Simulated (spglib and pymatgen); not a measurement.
```cif
data_CNdRh3
_chemical_formula_sum 'Nd1 Rh3 C1'
_space_group_name_H-M_alt 'Pm-3m'
_space_group_IT_number 221
_space_group_name_Hall '-P 4 2 3'
_cell_length_a 4.20690
_cell_length_b 4.20690
_cell_length_c 4.20690
_cell_angle_alpha 90.000
_cell_angle_beta 90.000
_cell_angle_gamma 90.000
loop_
_atom_site_label
_atom_site_type_symbol
_atom_site_symmetry_multiplicity
_atom_site_Wyckoff_symbol
_atom_site_fract_x
_atom_site_fract_y
_atom_site_fract_z
_atom_site_occupancy
Nd1 Nd 1 a 0.00000 0.00000 0.00000 1
Rh1 Rh 3 c 0.00000 0.50000 0.50000 1
C1 C 1 b 0.50000 0.50000 0.50000 1
```

Question: How many optical modes are there at Γ, of which symmetry, and which show in IR and Raman spectra?

Answer: Point group m-3m, 5 atoms in the primitive cell, 15 modes. Γ = 4T1u + T2u. Acoustic: T1u. IR active: 3T1u. Raman active: none. Silent: T2u. (Labels as in phonopy's character tables, standard setting.)

The structure is the DFT-relaxed one (GGA, GGA+U or r2SCAN) of Materials Project entry mp-16287. By spglib and pymatgen, symprec 0.01 Å.
